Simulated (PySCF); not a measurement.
Gas-phase reaction: ZrCl4.H2O + 2 O ⇌ ZrOCl2 + 2 OH + Cl2

Computed with PySCF (xtb for GFN2) and rigid-rotor harmonic-oscillator thermochemistry at 1 bar. † marks an energy on the PBE0/def2-TZVP geometry and frequencies; other levels use their own. Open shells (unrestricted): O (multiplicity 3, electronic degeneracy 9), OH (multiplicity 2, electronic degeneracy 4); the rest are closed-shell singlets. GFN2 has no spin-polarisation term. Spin-orbit splitting is ignored; it lowers the true energy and changes the entropy of O, OH. B3LYP is the form with VWN-RPA correlation. Zr: scalar-relativistic def2 core potential, no spin-orbit coupling. Adducts (ZrCl4.H2O) have no counterpoise correction, and HF, PBE, BLYP, B3LYP and PBE0 lack dispersion. ZrCl4.H2O, ZrOCl2: computed as isolated molecules; such fragments, hydroxides, amides, oligomers or adducts are transient or little studied in the gas. The harmonic model lacks anharmonicity and excited electronic states, which grow with temperature; levels with a mode under 35 cm⁻¹ are left out. Soft modes under 120 cm⁻¹ make the harmonic entropy rough for ZrCl4.H2O, ZrOCl2.

ΔH° and ΔS° at 298 K: B3LYP/def2-TZVP† 105 kJ, 166 J/K; GFN2-xTB -164 kJ, 145 J/K; M06-2X/def2-TZVP† 159 kJ, 166 J/K.

With the heat capacities included, give log10 K (1 bar) at 500, 600, 1000, 1400, 1800 K from B3LYP/def2-TZVP†, GFN2-xTB, M06-2X/def2-TZVP†.


| T (K) | B3LYP/def2-TZVP† | GFN2-xTB | M06-2X/def2-TZVP† |
|---|---|---|---|
| 500 | -2.4 | 24.6 | -8.1 |
| 600 | -0.7 | 21.6 | -5.5 |
| 1000 | 2.6 | 15.5 | -0.3 |
| 1400 | 3.8 | 12.7 | 1.8 |
| 1800 | 4.4 | 11.1 | 2.8 |
